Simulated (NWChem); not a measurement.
```tsv
	SMILES	formula	geometry optimised at
A	F[SiH2]C#C[SiH3]	C2H5FSi2	PBE0/def2-SVP
B	Cl[SiH2]S[SiH2]Cl	Si2H4SCl2	B3LYP/6-31G* (spherical d)
C	[SiH](F)(OC)Cl	CH4ClFOSi	PBE-D3(BJ)/def2-SVP
D	C[Si](O)(O)Cl	CH5ClO2Si	PBE0/def2-SVP
```

Task: Rank by solvation free energy in water, lowest first, as NWChem gives it at M05-2X/6-31G* with SMD on gas-phase geometries. Flexible species stand in one conformer each, which need not be the lowest.

Result: D (-9.2 kcal/mol), C (-1.6 kcal/mol), B (-0.6 kcal/mol), A (3.1 kcal/mol)
